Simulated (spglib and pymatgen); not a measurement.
Space group C2/m (No. 12); a = 15.108 Å, b = 4.183 Å, c = 9.892 Å, α = 90.00°, β = 130.72°, γ = 90.00°

```json
[
 {"atom": "Ce", "site": "4i", "symmetry": "m", "x": "0.1304", "y": "0.0000", "z": "0.3114"},
 {"atom": "Ce", "site": "4i", "symmetry": "m", "x": "0.1714", "y": "0.0000", "z": "0.7302"},
 {"atom": "P", "site": "4i", "symmetry": "m", "x": "0.4500", "y": "0.0000", "z": "0.5458"},
 {"atom": "P", "site": "4i", "symmetry": "m", "x": "0.1495", "y": "0.0000", "z": "0.0352"},
 {"atom": "Au", "site": "4i", "symmetry": "m", "x": "0.4129", "y": "0.0000", "z": "0.1251"},
 {"atom": "O", "site": "4i", "symmetry": "m", "x": "0.2749", "y": "0.0000", "z": "0.6269"}
]
```

Question: List all atoms of the conventional cell.

Answer: 24 atoms, in fractional coordinates:

```csv
atom,x,y,z
Ce,0.1304,0.0000,0.3114
Ce,0.3696,0.5000,0.6886
Ce,0.6304,0.5000,0.3114
Ce,0.8696,0.0000,0.6886
Ce,0.1714,0.0000,0.7302
Ce,0.3286,0.5000,0.2698
Ce,0.6714,0.5000,0.7302
Ce,0.8286,0.0000,0.2698
P,0.0500,0.5000,0.4542
P,0.4500,0.0000,0.5458
P,0.5500,0.0000,0.4542
P,0.9500,0.5000,0.5458
P,0.1495,0.0000,0.0352
P,0.3505,0.5000,0.9648
P,0.6495,0.5000,0.0352
P,0.8505,0.0000,0.9648
Au,0.0871,0.5000,0.8750
Au,0.4129,0.0000,0.1250
Au,0.5871,0.0000,0.8750
Au,0.9129,0.5000,0.1250
O,0.2251,0.5000,0.3731
O,0.2749,0.0000,0.6269
O,0.7251,0.0000,0.3731
O,0.7749,0.5000,0.6269
```

The structure is the DFT-relaxed one (GGA, GGA+U or r2SCAN) of Materials Project entry mp-1103201. By spglib and pymatgen, symprec 0.01 Å.
